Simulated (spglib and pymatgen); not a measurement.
Space group Immm (No. 71); a = 4.4217 Å, b = 6.9105 Å, c = 14.5855 Å, α = 90.00°, β = 90.00°, γ = 90.00°

```json
[
 {"atom": "Ho", "site": "2a", "symmetry": "mmm", "x": "0.0000", "y": "0.0000", "z": "0.0000"},
 {"atom": "Ho", "site": "4j", "symmetry": "mm2", "x": "0.0000", "y": "0.5000", "z": "0.1315"},
 {"atom": "Cu", "site": "8l", "symmetry": "m..", "x": "0.0000", "y": "0.3113", "z": "0.3287"},
 {"atom": "Sn", "site": "4i", "symmetry": "mm2", "x": "0.0000", "y": "0.0000", "z": "0.2160"},
 {"atom": "Sn", "site": "4h", "symmetry": "m2m", "x": "0.0000", "y": "0.2030", "z": "0.5000"}
]
```

Expand the sites to the full conventional cell.

22 atoms, in fractional coordinates:

```
atom       x       y       z
----  ------  ------  ------
Ho    0.0000  0.0000  0.0000
Ho    0.5000  0.5000  0.5000
Ho    0.0000  0.5000  0.1315
Ho    0.0000  0.5000  0.8685
Ho    0.5000  0.0000  0.3685
Ho    0.5000  0.0000  0.6315
Cu    0.0000  0.3113  0.3287
Cu    0.0000  0.3113  0.6713
Cu    0.0000  0.6887  0.3287
Cu    0.0000  0.6887  0.6713
Cu    0.5000  0.1887  0.1713
Cu    0.5000  0.1887  0.8287
Cu    0.5000  0.8113  0.1713
Cu    0.5000  0.8113  0.8287
Sn    0.0000  0.0000  0.2160
Sn    0.0000  0.0000  0.7840
Sn    0.5000  0.5000  0.2840
Sn    0.5000  0.5000  0.7160
Sn    0.0000  0.2030  0.5000
Sn    0.0000  0.7970  0.5000
Sn    0.5000  0.2970  0.0000
Sn    0.5000  0.7030  0.0000
```

Structure: Materials Project mp-1101850, relaxed with DFT. Worked out with spglib and pymatgen to 0.01 Å.
